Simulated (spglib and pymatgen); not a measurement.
**PbS2 structure problem**

The cell below is in an arbitrary setting: basis, origin, orientation and order of atoms are not standard.

```xyz
6
Lattice="3.0750 -3.0750 3.7766 3.0750 3.0750 -3.7766 0.0000 6.1499 0.0000" Properties=species:S:1:pos:R:3 pbc="T T T"
Pb     2.2892     6.8144    -1.5680
Pb     2.2892     0.6644     2.2086
S      1.5572     3.0074     0.3203
S      4.6322     1.3965     0.3203
S      3.0213     4.4714     0.3203
S      3.0213     3.0074    -3.4563
```

### Question
Find the space group, the conventional cell and the occupied Wyckoff positions.

### Answer
Tetragonal, point group 4/mmm, Pearson symbol tI12; the primitive cell holds 6 atoms. Sites, in one of the equivalent choices of origin:

Space group I4/mcm (No. 140); a = 6.1499 Å, b = 6.1499 Å, c = 7.5532 Å, α = 90.00°, β = 90.00°, γ = 90.00°

```tsv
atom	site	symmetry	x	y	z
Pb	4a	422	0.0000	0.0000	0.2500
S	8h	m.2m	0.1190	0.3810	0.0000
```

Coordinates from mp-1025039 of the Materials Project (computed, not measured). Analysis: spglib and pymatgen, 0.01 Å.
